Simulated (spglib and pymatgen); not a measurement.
Simulated powder pattern, Cu Kα1, λ = 1.54056 Å (kinematic, ideal powder, no thermal factors, no anomalous dispersion; the 14 strongest lines at most, above 1 %, up to 2θ = 90°):

```
2θ (°)  I/Imax (%)
------  ----------
18.50           27
20.55           66
23.20          100
31.77           38
34.28           19
37.01           18
39.23           38
40.30           15
41.80           16
47.43           16
51.72           32
53.92           13
55.13           18
59.82           15
```

Question: Which structure gives this pattern?
A) Cs4Mg3F10, Cmce (No. 64), a = 6.1201 Å, b = 14.5258 Å, c = 13.6078 Å, α = β = γ = 90.00°
B) MgAgF3, R-3c, hexagonal axes (No. 167), a = b = 5.5151 Å, c = 13.5493 Å, α = β = 90.00°, γ = 120.00°
C) MgVF6, R-3, hexagonal axes (No. 148), a = b = 5.0531 Å, c = 13.3120 Å, α = β = 90.00°, γ = 120.00°
D) MgBiF6, R-3, hexagonal axes (No. 148), a = b = 5.2275 Å, c = 14.3722 Å, α = β = 90.00°, γ = 120.00°

Answer: D, MgBiF6, R-3, hexagonal axes (No. 148), a = b = 5.2275 Å, c = 14.3722 Å, α = β = 90.00°, γ = 120.00°

Other candidates: MgVF6, DFT-relaxed, Materials Project mp-1446092; MgAgF3, DFT-relaxed, Materials Project mp-998418; Cs4Mg3F10, DFT-relaxed, Materials Project mp-5476.

Structure: Materials Project mp-1383723, relaxed with DFT. By spglib and pymatgen, symprec 0.01 Å.
